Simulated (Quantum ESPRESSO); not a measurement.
## Worked example: self-consistent single point of a (100) slab of AgCl (cut from a parent of space group no. 225; 4 atoms in the cell) in Quantum ESPRESSO

Method of the run: PBE, PseudoDojo standard norm-conserving (PBE) pseudopotentials (plane waves; Quantum ESPRESSO).

Input as run:

```fortran
&CONTROL
  calculation = 'scf',
  prefix = 'run',
  outdir = './tmp',
  pseudo_dir = './',
  tprnfor = .true.,
  tstress = .true.,
/
&SYSTEM
  ibrav = 0,
  nat = 4,
  ntyp = 2,
  ecutwfc = 85,
  occupations = 'smearing',
  smearing = 'fermi-dirac',
  degauss = 0.00147,
/
&ELECTRONS
  conv_thr = 1.0d-10,
  mixing_beta = 0.4,
  mixing_mode = 'local-TF',
/
ATOMIC_SPECIES
Ag   107.8682  Ag.upf
Cl    35.4500  Cl.upf
ATOMIC_POSITIONS {crystal}
Ag    0.00000000    0.00000000    0.58236900
Ag    1.00000000    0.50000000    0.41763100
Cl    0.00000000    0.00000000    0.41763100
Cl    1.00000000    0.50000000    0.58236900
K_POINTS {automatic}
4 4 1  0 0 0
CELL_PARAMETERS {angstrom}
   3.90482000     0.00000000     0.00000000
  -3.90482000     3.90482000     0.00000000
   0.00000000     0.00000000    16.76119800
```

Log, with long lists cut:

```
     Message from routine setup:
     using ibrav=0 with symmetry is DISCOURAGED, use correct ibrav instead
     G-vector sticks info
     --------------------
     sticks:   dense  smooth     PW     G-vecs:    dense   smooth      PW
     Sum        1481    1481    421               182777   182777   27735

     bravais-lattice index     =            0
     lattice parameter (alat)  =       7.3790  a.u.
     unit-cell volume          =    1724.6608 (a.u.)^3
     number of atoms/cell      =            4
     number of atomic types    =            2
     number of electrons       =        52.00
     number of Kohn-Sham states=           31
     kinetic-energy cutoff     =      85.0000  Ry
     charge density cutoff     =     340.0000  Ry
     scf convergence threshold =      1.0E-10
     mixing beta               =       0.4000
     number of iterations used =            8  local-TF  mixing
     Exchange-correlation= PBE
                           (   1   4   3   4   0   0   0)

     crystal axes: (cart. coord. in units of alat)
               a(1) = (   1.000000   0.000000   0.000000 )
               a(2) = (  -1.000000   1.000000   0.000000 )
               a(3) = (   0.000000   0.000000   4.292438 )

     reciprocal axes: (cart. coord. in units 2 pi/alat)
               b(1) = (  1.000000  1.000000 -0.000000 )
               b(2) = (  0.000000  1.000000  0.000000 )
               b(3) = (  0.000000 -0.000000  0.232968 )

     ./Ag.upf
     Pseudo is Norm-conserving + core correction, Zval = 19.0
     Using radial grid of 1538 points,  6 beta functions with:

     ./Cl.upf
     Pseudo is Norm-conserving + core correction, Zval =  7.0
     Using radial grid of 1028 points,  6 beta functions with:

     atomic species   valence    mass     pseudopotential
     Ag               19.00   107.86820     Ag( 1.00)
     Cl                7.00    35.45000     Cl( 1.00)

     16 Sym. Ops., with inversion, found ( 8 have fractional translation)

   Cartesian axes

     site n.     atom                  positions (alat units)
         1        Ag     tau(   1) = (   0.0000000   0.0000000   2.4997829  )
         2        Ag     tau(   2) = (   0.5000000   0.5000000   1.7926552  )
         3        Cl     tau(   3) = (   0.0000000   0.0000000   1.7926552  )
         4        Cl     tau(   4) = (   0.5000000   0.5000000   2.4997829  )

     number of k points=     6  Fermi-Dirac smearing, width (Ry)=  0.0015
                       cart. coord. in units 2pi/alat
        k(    1) = (   0.0000000   0.0000000   0.0000000), wk =   0.1250000
        k(    2) = (   0.0000000   0.2500000   0.0000000), wk =   0.5000000
        k(    3) = (   0.0000000  -0.5000000   0.0000000), wk =   0.2500000
        k(    4) = (   0.2500000   0.2500000   0.0000000), wk =   0.5000000
        k(    5) = (   0.2500000   0.5000000   0.0000000), wk =   0.5000000
        k(    6) = (  -0.5000000  -0.5000000   0.0000000), wk =   0.1250000

     Dense  grid:   182777 G-vectors     FFT dimensions: (  45,  64, 192)

     Initial potential from superposition of free atoms

     starting charge      51.9991, renormalised to      52.0000

     negative rho (up, down):  1.618E-05 0.000E+00

     Self-consistent Calculation

     iteration #  1     ecut=    85.00 Ry     beta= 0.40
     Davidson diagonalization with overlap
     ethr =  1.00E-02,  avg # of iterations =  5.7

     Threshold (ethr) on eigenvalues was too large:
     Diagonalizing with lowered threshold

     Davidson diagonalization with overlap
     ethr =  2.14E-04,  avg # of iterations =  3.8

     total energy              =    -685.79173515 Ry
     estimated scf accuracy    <       0.10966997 Ry

     iteration #  2     ecut=    85.00 Ry     beta= 0.40
     Davidson diagonalization with overlap
     ethr =  2.11E-04,  avg # of iterations =  1.2

     total energy              =    -685.76803952 Ry
     estimated scf accuracy    <       0.05248132 Ry

     iteration #  3     ecut=    85.00 Ry     beta= 0.40
     Davidson diagonalization with overlap
     ethr =  1.01E-04,  avg # of iterations =  4.3

     total energy              =    -685.77767889 Ry
     estimated scf accuracy    <       0.00250367 Ry

   [... 11 blocks of this kind left out ...]

     iteration # 15     ecut=    85.00 Ry     beta= 0.40
     Davidson diagonalization with overlap
     ethr =  2.25E-12,  avg # of iterations =  2.0

     negative rho (up, down):  5.750E-07 0.000E+00

     total energy              =    -685.77766256 Ry
     estimated scf accuracy    <          2.0E-10 Ry

     iteration # 16     ecut=    85.00 Ry     beta= 0.40
     Davidson diagonalization with overlap
     ethr =  3.80E-13,  avg # of iterations =  2.0

     End of self-consistent calculation

          k = 0.0000 0.0000 0.0000 ( 22873 PWs)   bands (ev):

   -90.6706 -90.6705 -54.2175 -54.2161 -54.1866 -54.1866 -54.1859 -54.1859
   -15.6838 -15.4364  -4.6964  -3.9855  -3.7512  -3.7512  -3.5886  -3.4243
    -3.3858  -3.3858  -3.2530  -3.1575  -3.0174  -3.0174  -2.8668  -2.7555
    -2.7555  -2.3026   0.4013   1.4614   4.0461   4.2105   5.4735

          k = 0.0000 0.2500 0.0000 ( 22816 PWs)   bands (ev):

   -90.6706 -90.6705 -54.2172 -54.2162 -54.1872 -54.1868 -54.1864 -54.1860
   -15.5544 -15.3736  -5.0047  -4.8960  -4.5635  -4.5622  -4.4628  -4.1774
    -3.2041  -3.1419  -3.1271  -2.9638  -2.8701  -2.7549  -2.2345  -1.8004
    -1.7608  -1.6242   1.8481   2.3789   4.6061   4.6765   5.5517

   [... 4 blocks of this kind left out ...]

     the Fermi energy is    -0.2074 ev

!    total energy              =    -685.77766256 Ry
     estimated scf accuracy    <          4.5E-11 Ry
     smearing contrib. (-TS)   =      -0.00000000 Ry
     internal energy E=F+TS    =    -685.77766256 Ry

     The total energy is F=E-TS. E is the sum of the following terms:
     one-electron contribution =   -1989.80040689 Ry
     hartree contribution      =     998.11784833 Ry
     xc contribution           =    -110.60185814 Ry
     ewald contribution        =     416.50675415 Ry

     convergence has been achieved in  16 iterations

     Forces acting on atoms (cartesian axes, Ry/au):

     atom    1 type  1   force =     0.00000000    0.00000000   -0.00301374
     atom    2 type  1   force =     0.00000000    0.00000000    0.00301374
     atom    3 type  2   force =     0.00000000    0.00000000   -0.01094389
     atom    4 type  2   force =     0.00000000    0.00000000    0.01094389

     Total force =     0.016053     Total SCF correction =     0.000005

          total   stress  (Ry/bohr**3)                   (kbar)     P=       -2.16
  -0.00003377   0.00000000   0.00000000           -4.97        0.00        0.00
   0.00000000  -0.00003377   0.00000000            0.00       -4.97        0.00
   0.00000000   0.00000000   0.00002352            0.00        0.00        3.46

   JOB DONE.
```

The run converged in 16 iterations.

The starting cell has typed, rounded lattice constants, without a prior relaxation at this level. The slab is cut from that crystal, and its faces are unrelaxed. Its lattice was rescaled by up to half a per cent. Spin polarisation is off, though cut faces can carry moments; a gap of a slab can lie between surface states.

Cost on one core of a shared machine: roughly 2 min.
